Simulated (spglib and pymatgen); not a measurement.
## Lu(CoB)₄ in P4₂/nmc

Space group P4₂/nmc, origin choice 1 (No. 137); a = b = 4.978 Å, c = 6.921 Å, α = β = γ = 90.00°

```csv
atom,site,symmetry,x,y,z
Lu,2a,-4m2,0.0000,0.0000,0.0000
Co,8g,.m.,0.0000,0.2467,0.3615
B,8g,.m.,0.3250,0.0000,0.3429
```

**Question.** How many optical modes are there at Γ, of which symmetry, and which show in IR and Raman spectra?

**Answer.** Point group 4/mmm, 18 atoms in the primitive cell, 54 modes. Γ = 4A1g + 2A2g + 5B1g + 2B2g + 7Eg + 2A1u + 5A2u + 2B1u + 4B2u + 7Eu. Acoustic: A2u + Eu. IR active: 4A2u + 6Eu. Raman active: 4A1g + 5B1g + 2B2g + 7Eg. Silent: 2A2g + 2A1u + 2B1u + 4B2u. (Labels as in phonopy's character tables, standard setting.)

Structure: Materials Project mp-1189538, relaxed with DFT. Analysis: spglib and pymatgen, 0.01 Å.
